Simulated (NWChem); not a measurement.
|  | SMILES | formula | geometry optimised at |
|---|---|---|---|
| A | [NH2][Ge][Cl] | GeNH2Cl, singlet | PBE-D3(BJ)/def2-SVP |
| B | O[SiH2][SiH2]F | Si2H5OF | B3LYP/6-31G* (spherical d) |
| C | IC(=C)I | C2H2I2 | PBE0/def2-SVP |
| D | C[Si@@H](F)[SiH2]F | CH6F2Si2 | PBE0/def2-SVP |

Q: Rank by dipole moment, lowest first, as NWChem gives it at RPBE/def2-SVP; def2 core potentials past Kr. Flexible species stand in one conformer each, which need not be the lowest.

A: B (0.44 D), C (0.85 D), D (2.56 D), A (2.90 D)
